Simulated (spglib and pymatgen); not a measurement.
# BaSrFeBiO6: one structure

```
BaSrFeBiO6
1.0
    0.00000     4.15517     4.15517
    4.15517     0.00000     4.15517
    4.15517     4.15517     0.00000
Ba Sr Fe Bi O
1 1 1 1 6
Direct
  0.25000   0.25000   0.25000
  0.75000   0.75000   0.75000
  0.50000   0.50000   0.50000
  0.00000   0.00000   0.00000
  0.74395   0.25605   0.25605
  0.74395   0.74395   0.25605
  0.25605   0.74395   0.74395
  0.25605   0.25605   0.74395
  0.25605   0.74395   0.25605
  0.74395   0.25605   0.74395
```

### Question
Give the reciprocal lattice vectors (with 2π) and the volume of the Brillouin zone.

### Answer
rows in 1/Å:
```
-0.7561   0.7561   0.7561
 0.7561  -0.7561   0.7561
 0.7561   0.7561  -0.7561
```

Zone volume 1.729 Å⁻³.

### Question
Reduce the Γ-centred 6×6×6 Monkhorst–Pack mesh by symmetry and time reversal: how many points are left?

### Answer
16 of 216.

Structure: Materials Project mp-1522159, relaxed with DFT. Worked out with spglib and pymatgen to 0.01 Å.
